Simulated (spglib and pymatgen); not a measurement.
Space group P2₁2₁2₁ (No. 19); a = 6.1762 Å, b = 9.8033 Å, c = 10.2620 Å, α = 90.00°, β = 90.00°, γ = 90.00°

```csv
atom,site,symmetry,x,y,z
Na,4a,1,0.0626,0.4633,0.1280
Ga,4a,1,0.4629,0.2359,0.2873
Cl,4a,1,0.3255,0.2288,0.0907
Cl,4a,1,0.3604,0.0593,0.4009
Cl,4a,1,0.1831,0.7407,0.2165
Cl,4a,1,0.3237,0.4215,0.3739
```

Problem. Do the factor-group analysis of the Γ-point phonons.

Solution. Point group 222, 24 atoms in the primitive cell, 72 modes. Γ = 18A + 18B1 + 18B2 + 18B3. Acoustic: B1 + B2 + B3. IR active: 17B1 + 17B2 + 17B3. Raman active: 18A + 17B1 + 17B2 + 17B3. Silent: none. (Labels as in phonopy's character tables, standard setting.)

Problem. Can this crystal be polar, piezoelectric or chiral, and how many independent tensor components has it?

Solution. 
```
Item                                                                                   Result
------------------------  -------------------------------------------------------------------
Point group                                                                               222
Centre of inversion                                                                        no
Chiral (Sohncke) group                                                                    yes
Spontaneous polarisation                                                            forbidden
Dielectric tensor                                       3 independent; non-zero ε11, ε22, ε33
Piezoelectric tensor                                    3 independent; non-zero d14, d25, d36
Elastic tensor            9 independent; non-zero C11, C12, C13, C22, C23, C33, C44, C55, C66
```

(Cartesian frame: a along x, b in the xy plane; Voigt indices.)

The structure is the DFT-relaxed one (GGA, GGA+U or r2SCAN) of Materials Project entry mp-1190761. By spglib and pymatgen, symprec 0.01 Å.
